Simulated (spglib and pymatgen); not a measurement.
**VH2 in Fm-3m**

Space group Fm-3m (No. 225); a = b = c = 4.195 Å, α = β = γ = 90.00°

| atom | site | symmetry | x | y | z |
|---|---|---|---|---|---|
| V | 4a | m-3m | 0.0000 | 0.0000 | 0.0000 |
| H | 8c | -43m | 0.2500 | 0.2500 | 0.2500 |

The cell is strained by +2 % along [010]; perpendicular directions and fractional coordinates are kept.

**Question.** Which space group has the crystal after this change?

**Answer.** Tetragonal, point group 4/mmm (order 16, from 48), Pearson symbol tI6. Sites in one of the equivalent settings:

Space group I4/mmm (No. 139); a = b = 2.9664 Å, c = 4.2791 Å, α = β = γ = 90.00°

```tsv
atom	site	symmetry	x	y	z
V	2a	4/mmm	0.0000	0.0000	0.0000
H	4d	-4m2	0.0000	0.5000	0.2500
```

Coordinates from mp-24728 of the Materials Project (computed, not measured). Worked out with spglib and pymatgen to 0.01 Å.
